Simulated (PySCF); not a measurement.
Gas-phase reaction: GeS + 3 O → GeO2 + SO

Computed with PySCF and rigid-rotor harmonic-oscillator thermochemistry at 1 bar. † marks an energy on the PBE0/def2-TZVP geometry and frequencies; other levels use their own. 6-31G* has spherical d functions here. Open shells (unrestricted): O (multiplicity 3, electronic degeneracy 9), SO (multiplicity 3); the rest are closed-shell singlets. Spin-orbit splitting is ignored; it lowers the true energy and changes the entropy of O. B3LYP is the form with VWN-RPA correlation. Ge: all electrons, no relativistic terms. GeO2: computed as isolated molecules; such fragments, hydroxides, amides, oligomers or adducts are transient or little studied in the gas. The harmonic model lacks anharmonicity and excited electronic states, which grow with temperature; levels with a mode under 35 cm⁻¹ are left out.

ΔH° and ΔS° at 298 K: B3LYP/6-31G* -844 kJ, -252 J/K; B3LYP/def2-TZVP† -917 kJ, -254 J/K; BLYP/def2-TZVP† -1009 kJ, -254 J/K.

Problem. With the heat capacities included, give log10 K (1 bar) at 500, 600, 1200, 2000, 2500 K from B3LYP/6-31G*, B3LYP/def2-TZVP†, BLYP/def2-TZVP†.

Solution. 
```
T (K)  B3LYP/6-31G*  B3LYP/def2-TZVP†  BLYP/def2-TZVP†
-----  ------------  ----------------  ---------------
500            74.9              82.4             92.1
600            60.1              66.4             74.4
1200           23.2              26.2             30.2
2000            8.4              10.1             12.5
2500            3.9               5.3              7.2
```
